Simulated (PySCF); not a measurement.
Gas-phase reaction: 3 GeI₂ + 4 H₂ → Ge₃H₈ + 3 I₂

Method: PySCF energies plus ideal-gas RRHO corrections (1 bar). † marks an energy on the PBE0/def2-TZVP geometry and frequencies; other levels use their own. MP2 and CCSD(T) freeze the core. All species are closed-shell singlets. B3LYP is the form with VWN-RPA correlation. I: scalar-relativistic def2 core potential, no spin-orbit coupling. Ge: all electrons, no relativistic terms. MP2 isn't extrapolated to the basis-set limit. CCSD(T) isn't extrapolated to the basis-set limit.

```json
[
 {"level": "B3LYP/def2-TZVP†", "ΔH°(298 K), kJ": "292"},
 {"level": "CCSD(T)/def2-SVP†", "ΔH°(298 K), kJ": "222"},
 {"level": "MP2/def2-SVP†", "ΔH°(298 K), kJ": "(withheld)"},
 {"level": "PBE0/def2-QZVP†", "ΔH°(298 K), kJ": "219"},
 {"level": "PBE0/def2-SVP†", "ΔH°(298 K), kJ": "(withheld)"},
 {"level": "PBE0/def2-TZVP", "ΔH°(298 K), kJ": "227"},
 {"level": "r2SCAN/def2-TZVP†", "ΔH°(298 K), kJ": "(withheld)"},
 {"level": "ωB97M-V/def2-TZVP†", "ΔH°(298 K), kJ": "(withheld)"},
 {"level": "ωB97X-V/def2-TZVP†", "ΔH°(298 K), kJ": "178"}
]
```

Problem. Fill in the missing entries.

Solution. 
- MP2/def2-SVP†, ΔH°(298 K), kJ: 232
- PBE0/def2-SVP†, ΔH°(298 K), kJ: 220
- r2SCAN/def2-TZVP†, ΔH°(298 K), kJ: 251
- ωB97M-V/def2-TZVP†, ΔH°(298 K), kJ: 236
